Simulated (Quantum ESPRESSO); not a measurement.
Output of a Quantum ESPRESSO run (abridged):

```
     G-vector sticks info
     --------------------
     sticks:   dense  smooth     PW     G-vecs:    dense   smooth      PW
     Sum         649     511    163                10969     7799    1411

     bravais-lattice index     =            2
     lattice parameter (alat)  =       8.7001  a.u.
     unit-cell volume          =     164.6320 (a.u.)^3
     number of atoms/cell      =            2
     number of atomic types    =            2
     number of electrons       =        24.00
     number of Kohn-Sham states=           16
     kinetic-energy cutoff     =      50.0000  Ry
     charge density cutoff     =     250.0000  Ry
     scf convergence threshold =      1.0E-11
     mixing beta               =       0.7000
     number of iterations used =            8  plain     mixing
     Exchange-correlation= SLA  PW   PBE  PBE
                           (   1   4   3   4   0   0   0)

     crystal axes: (cart. coord. in units of alat)
               a(1) = (  -0.500000   0.000000   0.500000 )
               a(2) = (   0.000000   0.500000   0.500000 )
               a(3) = (  -0.500000   0.500000   0.000000 )

     reciprocal axes: (cart. coord. in units 2 pi/alat)
               b(1) = ( -1.000000 -1.000000  1.000000 )
               b(2) = (  1.000000  1.000000  1.000000 )
               b(3) = ( -1.000000  1.000000 -1.000000 )

     ./ga_pbe_v1.4.uspp.F.UPF
     Pseudo is Ultrasoft + core correction, Zval = 19.0
     Using radial grid of  871 points,  6 beta functions with:
     Q(r) pseudized with  8 coefficients,  rinner =    1.250   1.250   1.250
                                                       1.250   1.250

     ./n_pbe_v1.2.uspp.F.UPF
     Pseudo is Ultrasoft + core correction, Zval =  5.0
     Using radial grid of  729 points,  4 beta functions with:
     Q(r) pseudized with  8 coefficients,  rinner =    0.900   0.900   0.900

     atomic species   valence    mass     pseudopotential
     Ga               19.00    69.72300     Ga( 1.00)
     N                 5.00    14.00700     N ( 1.00)

     24 Sym. Ops. (no inversion) found

     point group T_d (-43m)
     there are  5 classes
   Cartesian axes

     site n.     atom                  positions (alat units)
         1        Ga     tau(   1) = (   0.0000000   0.0000000   0.0000000  )
         2        N      tau(   2) = (  -0.7500000   0.7500000   0.7500000  )

   Crystallographic axes

     site n.     atom                  positions (cryst. coord.)
         1        Ga     tau(   1) = (  0.0000000  0.0000000  0.0000000  )
         2        N      tau(   2) = (  0.7500000  0.7500000  0.7500000  )

     number of k points=    16
                       cart. coord. in units 2pi/alat
        k(    1) = (   0.0000000   0.0000000   0.0000000), wk =   0.0092593
        k(    2) = (  -0.1666667   0.1666667  -0.1666667), wk =   0.0740741
        k(    3) = (  -0.3333333   0.3333333  -0.3333333), wk =   0.0740741
   [... 13 lines left out ...]

     Dense  grid:    10969 G-vectors     FFT dimensions: (  32,  32,  32)

     Smooth grid:     7799 G-vectors     FFT dimensions: (  27,  27,  27)

     Initial potential from superposition of free atoms

     starting charge      23.0000, renormalised to      24.0000

     Self-consistent Calculation

     iteration #  1     ecut=    50.00 Ry     beta= 0.70
     Davidson diagonalization with overlap

---- Real-time Memory Report at c_bands before calling an iterative solver
            77 MiB given to the printing process from OS
            20 MiB allocation reported by mallinfo(arena+hblkhd)
------------------
     ethr =  1.00E-02,  avg # of iterations =  3.4

     total energy              =    -432.21533942 Ry
     estimated scf accuracy    <       5.40873703 Ry

     iteration #  2     ecut=    50.00 Ry     beta= 0.70
     Davidson diagonalization with overlap

---- Real-time Memory Report at c_bands before calling an iterative solver
            86 MiB given to the printing process from OS
            51 MiB allocation reported by mallinfo(arena+hblkhd)
------------------
     ethr =  1.00E-02,  avg # of iterations =  2.4

     total energy              =    -434.70370106 Ry
     estimated scf accuracy    <       5.69552404 Ry

     iteration #  3     ecut=    50.00 Ry     beta= 0.70
     Davidson diagonalization with overlap

---- Real-time Memory Report at c_bands before calling an iterative solver
            86 MiB given to the printing process from OS
            51 MiB allocation reported by mallinfo(arena+hblkhd)
------------------
     ethr =  1.00E-02,  avg # of iterations =  2.0

     total energy              =    -435.55218843 Ry
     estimated scf accuracy    <       0.29588175 Ry

   [... 6 blocks of this kind left out ...]

     iteration # 10     ecut=    50.00 Ry     beta= 0.70
     Davidson diagonalization with overlap

---- Real-time Memory Report at c_bands before calling an iterative solver
            88 MiB given to the printing process from OS
            53 MiB allocation reported by mallinfo(arena+hblkhd)
------------------
     ethr =  1.96E-11,  avg # of iterations =  2.1

     total energy              =    -435.54907933 Ry
     estimated scf accuracy    <          3.2E-11 Ry

     iteration # 11     ecut=    50.00 Ry     beta= 0.70
     Davidson diagonalization with overlap

---- Real-time Memory Report at c_bands before calling an iterative solver
            88 MiB given to the printing process from OS
            53 MiB allocation reported by mallinfo(arena+hblkhd)
------------------
     ethr =  1.32E-13,  avg # of iterations =  3.9

     End of self-consistent calculation

          k = 0.0000 0.0000 0.0000 (   941 PWs)   bands (ev):

   -82.9217 -82.9217 -82.9217  -5.5835  -3.5607  -3.5607  -3.5607  -3.2984
    -3.2984   9.8229   9.8229   9.8229  11.1545  19.7384  19.7384  19.7384

     occupation numbers
     1.0000   1.0000   1.0000   1.0000   1.0000   1.0000   1.0000   1.0000
     1.0000   1.0000   1.0000   1.0000   0.0000   0.0000   0.0000   0.0000

          k =-0.1667 0.1667-0.1667 (   968 PWs)   bands (ev):

   -82.9223 -82.9219 -82.9219  -5.3408  -3.5325  -3.5325  -3.4195  -3.2993
    -3.2993   7.5627   9.5727   9.5727  12.8027  18.6998  20.0721  20.0721

     occupation numbers
     1.0000   1.0000   1.0000   1.0000   1.0000   1.0000   1.0000   1.0000
     1.0000   1.0000   1.0000   1.0000   0.0000   0.0000   0.0000   0.0000

   [... 14 blocks of this kind left out ...]

     highest occupied, lowest unoccupied level (ev):     9.8229   11.1545

!    total energy              =    -435.54907933 Ry
     estimated scf accuracy    <          1.7E-12 Ry

     The total energy is the sum of the following terms:
     one-electron contribution =    -345.07777525 Ry
     hartree contribution      =     184.45469286 Ry
     xc contribution           =     -53.99493149 Ry
     ewald contribution        =    -220.93106545 Ry

     convergence has been achieved in  11 iterations

     Forces acting on atoms (cartesian axes, Ry/au):

     atom    1 type  1   force =     0.00000000    0.00000000    0.00000000
     atom    2 type  2   force =     0.00000000    0.00000000    0.00000000

     Total force =     0.000000     Total SCF correction =     0.000000

          total   stress  (Ry/bohr**3)                   (kbar)     P=      -58.16
  -0.00039537  -0.00000000   0.00000000          -58.16       -0.00        0.00
  -0.00000000  -0.00039537  -0.00000000           -0.00      -58.16       -0.00
   0.00000000  -0.00000000  -0.00039537            0.00       -0.00      -58.16

   JOB DONE.
```

**Question.** What input produced this log?

**Answer.** Other spellings and defaults could give the same log, and not every line can be read from it. The input that was run (DFT, PBE, plane waves, GBRV 1.5 ultrasoft (PBE) pseudopotentials):

```fortran
&control
    calculation = 'scf'
    prefix = 'pwscf'
    outdir = './tmp'
    pseudo_dir = './'
    verbosity = 'high'
    tprnfor = .true.
    tstress = .true.
/
&system
    ibrav = 2
    celldm(1) = 8.7001101052
    nat = 2
    ntyp = 2
    ecutwfc = 50
    ecutrho = 250
    occupations = 'fixed'
    nbnd = 16
/
&electrons
    conv_thr = 1.0e-11
/
ATOMIC_SPECIES
Ga    69.7230  ga_pbe_v1.4.uspp.F.UPF
N     14.0070  n_pbe_v1.2.uspp.F.UPF
ATOMIC_POSITIONS crystal
Ga    0.0000000000    0.0000000000    0.0000000000
N     0.7500000000    0.7500000000    0.7500000000
K_POINTS automatic
6 6 6  0 0 0
```

The starting cell comes from a database of computed structures (which also holds hypothetical and non-ambient phases and stackings), without a prior relaxation at this level. Its lattice was rescaled by a random factor within 2.5 % of one. With a pressure of about -6 GPa the cell is away from its equilibrium volume at this level.
